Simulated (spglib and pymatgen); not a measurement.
BPO4 in P3₁21

```cif
data_B3O12P3
_chemical_formula_sum 'B3 P3 O12'
_space_group_name_H-M_alt 'P3121'
_space_group_IT_number 152
_space_group_name_Hall 'P 31 2"'
_cell_length_a 4.46097
_cell_length_b 4.46097
_cell_length_c 9.91199
_cell_angle_alpha 90.000
_cell_angle_beta 90.000
_cell_angle_gamma 120.000
loop_
_atom_site_label
_atom_site_type_symbol
_atom_site_symmetry_multiplicity
_atom_site_Wyckoff_symbol
_atom_site_fract_x
_atom_site_fract_y
_atom_site_fract_z
_atom_site_occupancy
B1 B 3 a 0.53441 0.53441 0.00000 1
P1 P 3 b 0.53518 0.53518 0.50000 1
O1 O 6 c 0.40705 0.27152 0.38556 1
O2 O 6 c 0.28196 0.40540 0.10982 1
```

Question: Do the factor-group analysis of the Γ-point phonons.

Answer: Point group 32, 18 atoms in the primitive cell, 54 modes. Γ = 8A1 + 10A2 + 18E. Acoustic: A2 + E. IR active: 9A2 + 17E. Raman active: 8A1 + 17E. Silent: none. (Labels as in phonopy's character tables, standard setting.)

Coordinates from mp-11653 of the Materials Project (computed, not measured). Worked out with spglib and pymatgen to 0.01 Å.
